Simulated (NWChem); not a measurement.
```csv
,SMILES,formula,geometry optimised at
A,C[O][SnH]([F])[F],CH4F2OSn,PBE0/def2-SVP
B,[CH3][SnH2][CH3],C2H8Sn,PBE0/def2-SVP
C,Cl/C=C\I,C2H2ClI,PBE0/def2-SVP
D,O[SiH2]F,SiH3OF,B3LYP/6-31G* (spherical d)
```

### Question
Rank by dipole moment, lowest first, as NWChem gives it at PBE/def2-SVP; def2 core potentials past Kr. Flexible species stand in one conformer each, which need not be the lowest.

### Answer
B (0.83 D), C (1.28 D), D (1.57 D), A (1.84 D)
